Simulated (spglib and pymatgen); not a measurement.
**TbMnSi in P4/nmm**

Space group P4/nmm, origin choice 1 (No. 129); a = b = 3.9082 Å, c = 7.3076 Å, α = β = γ = 90.00°

```json
[
 {"atom": "Tb", "site": "2c", "symmetry": "4mm", "x": "0.0000", "y": "0.5000", "z": "0.3345"},
 {"atom": "Mn", "site": "2a", "symmetry": "-4m2", "x": "0.0000", "y": "0.0000", "z": "0.0000"},
 {"atom": "Si", "site": "2c", "symmetry": "4mm", "x": "0.5000", "y": "0.0000", "z": "0.2030"}
]
```

Problem. Do the factor-group analysis of the Γ-point phonons.

Solution. Point group 4/mmm, 6 atoms in the primitive cell, 18 modes. Γ = 2A1g + B1g + 3Eg + 3A2u + 3Eu. Acoustic: A2u + Eu. IR active: 2A2u + 2Eu. Raman active: 2A1g + B1g + 3Eg. Silent: none. (Labels as in phonopy's character tables, standard setting.)

Structure: Materials Project mp-20822, relaxed with DFT. (spglib and pymatgen; tolerance 0.01 Å.)
